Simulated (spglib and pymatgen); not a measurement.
CeTeCl in Pnma

Space group Pnma (No. 62); a = 7.9285 Å, b = 4.4839 Å, c = 9.4336 Å, α = β = γ = 90.00°

```json
[
 {"atom": "Ce", "site": "4c", "symmetry": ".m.", "x": "0.2383", "y": "0.2500", "z": "0.3669"},
 {"atom": "Te", "site": "4c", "symmetry": ".m.", "x": "0.0382", "y": "0.7500", "z": "0.1678"},
 {"atom": "Cl", "site": "4c", "symmetry": ".m.", "x": "0.3646", "y": "0.2500", "z": "0.0605"}
]
```

**Question.** How many optical modes are there at Γ, of which symmetry, and which show in IR and Raman spectra?

**Answer.** Point group mmm, 12 atoms in the primitive cell, 36 modes. Γ = 6Ag + 3B1g + 6B2g + 3B3g + 3Au + 6B1u + 3B2u + 6B3u. Acoustic: B1u + B2u + B3u. IR active: 5B1u + 2B2u + 5B3u. Raman active: 6Ag + 3B1g + 6B2g + 3B3g. Silent: 3Au. (Labels as in phonopy's character tables, standard setting.)

Structure: Materials Project mp-1102615, relaxed with DFT. Analysis: spglib and pymatgen, 0.01 Å.
